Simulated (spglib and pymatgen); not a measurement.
```
CELL_PARAMETERS angstrom
      0.00000     2.60497     2.60497
      2.60497     0.00000     2.60497
      2.60497     2.60497     0.00000
ATOMIC_POSITIONS crystal
  Yb 0.00000 0.00000 0.00000
  H  0.75000 0.75000 0.75000
  H  0.25000 0.25000 0.25000
  H  0.50000 0.50000 0.50000
```

### Question
Give the reciprocal lattice vectors (with 2π) and the volume of the Brillouin zone.

### Answer
rows in 1/Å:
```
-1.2060   1.2060   1.2060
 1.2060  -1.2060   1.2060
 1.2060   1.2060  -1.2060
```

Zone volume 7.016 Å⁻³.

### Question
Reduce the Γ-centred 11×11×11 Monkhorst–Pack mesh by symmetry and time reversal: how many points are left?

### Answer
56 of 1331.

The structure is the DFT-relaxed one (GGA, GGA+U or r2SCAN) of Materials Project entry mp-634930. Worked out with spglib and pymatgen to 0.01 Å.
